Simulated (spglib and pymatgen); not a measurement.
# Cs2YTlBr6: a form to analyse

```
Cs2YTlBr6
1.0
    0.00000     6.02217     6.02217
    6.02217     0.00000     6.02217
    6.02217     6.02217     0.00000
Cs Y Tl Br
2 1 1 6
Direct
  0.75000   0.75000   0.75000
  0.25000   0.25000   0.25000
  0.00000   0.00000   0.00000
  0.50000   0.50000   0.50000
  0.76742   0.23258   0.23258
  0.23258   0.76742   0.76742
  0.23258   0.76742   0.23258
  0.76742   0.23258   0.76742
  0.23258   0.23258   0.76742
  0.76742   0.76742   0.23258
```

Give the reciprocal lattice vectors (with 2π) and the volume of the Brillouin zone.

rows in 1/Å:
```
-0.5217   0.5217   0.5217
 0.5217  -0.5217   0.5217
 0.5217   0.5217  -0.5217
```

Zone volume 0.5679 Å⁻³.

Reduce the Γ-centred 5×5×5 Monkhorst–Pack mesh by symmetry and time reversal: how many points are left?

10 of 125.

Give a standard band path and its points in this reciprocal basis.

This is not unique; one that fits is the path of Hinuma et al. (seekpath, lattice type cF2): Γ–X, X–U, K–Γ, Γ–L, L–W, W–X.

```tsv
point	k1	k2	k3
Γ	0.0000	0.0000	0.0000
X	0.5000	0.0000	0.5000
U	0.6250	0.2500	0.6250
K	0.3750	0.3750	0.7500
L	0.5000	0.5000	0.5000
W	0.5000	0.2500	0.7500
```

The structure is the DFT-relaxed one (GGA, GGA+U or r2SCAN) of Materials Project entry mp-1112106. By spglib and pymatgen, symprec 0.01 Å.
